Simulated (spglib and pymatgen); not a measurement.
A powder of Ta$_{3}$SiNi$_{2}$ is cubic.

Simulated powder pattern, Co Kα, λ = 1.79026 Å (kinematic, ideal powder, no thermal factors, no anomalous dispersion; the 18 strongest lines at most, above 1 %, up to 2θ = 90°):

| 2θ (°) | I/Imax (%) |
|---|---|
| 15.93 | 8.5 |
| 26.15 | 13 |
| 30.77 | 3.0 |
| 32.18 | 2.4 |
| 37.32 | 45 |
| 40.82 | 22 |
| 46.15 | 57 |
| 49.12 | 100 |
| 53.81 | 40 |
| 57.37 | 3.4 |
| 67.32 | 2.4 |
| 69.68 | 16 |
| 75.83 | 19 |
| 79.58 | 1.9 |
| 81.81 | 16 |
| 85.50 | 48 |
| 87.70 | 12 |

### Question
Index the lines and give the lattice centring and cell parameters.

### Answer
With 1/d² = (h² + k² + l²)/a², the values of sin²θ stand in the ratios 3 : 8 : 11 : 12 : 16 : 19 : 24 : 27 : 32 : 36 : 48 : 51 : 59 : 64 : 67 : 72 : 75. Centring F, a = b = c = 11.1897 Å, α = β = γ = 90.00°. Lines: 15.93° (111), 26.15° (220), 30.77° (311), 32.18° (222), 37.32° (400), 40.82° (331), 46.15° (422), 49.12° (511)+(333), 53.81° (440), 57.37° (442), 67.32° (444), 69.68° (551)+(711), 75.83° (731)+(553), 79.58° (800), 81.81° (733), 85.50° (822)+(660), 87.70° (555)+(751). The structure behind the pattern has space group Fd-3m, origin choice 1 (No. 227); the lines alone need not fix it.

Structure: Materials Project mp-505600, relaxed with DFT. (spglib and pymatgen; tolerance 0.01 Å.)
